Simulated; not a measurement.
Do energy and pressure agree? Two volumes of SiO₂ (Cmm2, 6 atoms in the cell)

```
SiO2
1.0
    4.19254     0.00000     0.00000
    0.00000     4.19254     0.00000
    0.00000     0.00000     2.67801
Si O
2 4
Direct
  0.00000   0.00000   0.01867
  0.50000   0.50000   0.50000
  0.30600   0.30600   0.00000
  0.80600   0.19400   0.50000
  0.19400   0.80600   0.50000
  0.69400   0.69400   0.00000
```

Level of theory: PBE (plane waves, PAW).

Settings: basis.ecutwfc = 1010 eV; kpoints.mp_grid.grid = 6 6 9; hamiltonian.xc = pbe; hamiltonian.pseudopotentials = {kind: paw} (the program's default PAW files); scf.occupations.method = fermi_dirac; scf.occupations.width = 0.02 eV. This cutoff ends a ladder whose last two steps agree within 1 meV/atom.

The second cell is the first with its lattice scaled by 0.98, at the same fractional positions.

The starting cell has typed, rounded lattice constants, without a prior relaxation at this level. Its lattice was rescaled by up to half a per cent. One atom was moved a little off its site on purpose. Forces in the first cell exceed 1 eV/Å. The program's pressure includes its estimate of the finite-basis (Pulay) stress.

| cell | volume (Å³/atom) | pressure (GPa) | F less the first cell's (meV/atom) |
|---|---|---|---|
| first | 7.8454 | 7.48 | 0.00 |
| second | 7.3840 | 30.14 | ? |

### Question
Estimate the energy of the second cell from the pressures, and the bulk modulus between the two volumes.

### Answer
With P = −dF/dV, the trapezoid gives ΔF ≈ −(P₁ + P₂)/2 · ΔV = −(18.810 GPa) · (-0.4614 Å³) = 54.17 meV/atom (1 eV/Å³ = 160.22 GPa). The modulus at fixed fractional positions is B = −ΔP/Δln V = 374 GPa, a mean over the interval; zero pressure lies outside it, so this is not the modulus at equilibrium. P(V) is curved, so the trapezoid lies high by about |ΔV|³·B·(1 + B′)/(12·V̄²) = 1.65 meV/atom for an assumed B′ = 4, which leaves 52.52 meV/atom. The runs gave 52.53 meV/atom, a miss of 0.01 meV/atom. Cases were kept where this miss is small, so the page shows the method and is no test of it.

Left out of this page: 15 runs of the series outside the window shown, repeating another row's setting, or not comparable.

Keys are those of the program.
